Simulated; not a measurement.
A run for the program: R-BLYP/def2-TZVPP on CH4O2Pb (SMILES C[O][Pb][OH]), a point of a torsion scan. Elements past Kr take the def2 small-core potentials; no spin–orbit coupling.

Input for the program:
```yaml
crystal:
  periodic: [false, false, false]
  atoms:
    - {symbol: C, position_ang: [-1.41320568, 0.07088280, 0.32943411]}
    - {symbol: O, position_ang: [-0.78751435, 1.27658271, 0.06372118]}
    - {symbol: Pb, position_ang: [-0.00613311, 2.57356910, -1.36809458]}
    - {symbol: O, position_ang: [-0.29528856, 1.63756800, -3.23909438]}
    - {symbol: H, position_ang: [-1.61392783, -0.50527233, -0.58283061]}
    - {symbol: H, position_ang: [-2.36783703, 0.25163883, 0.84029376]}
    - {symbol: H, position_ang: [-0.78253626, -0.53797059, 0.99020359]}
    - {symbol: H, position_ang: [-0.69645836, 0.79528110, -3.42966016]}
basis:
  gaussian:
    orbitals: def2-TZVPP
hamiltonian:
  xc: {name: BLYP}
scf: {lower_state_search: off}
```

### Question
Predict the final total energy.

### Answer
-383.8876 hartree.
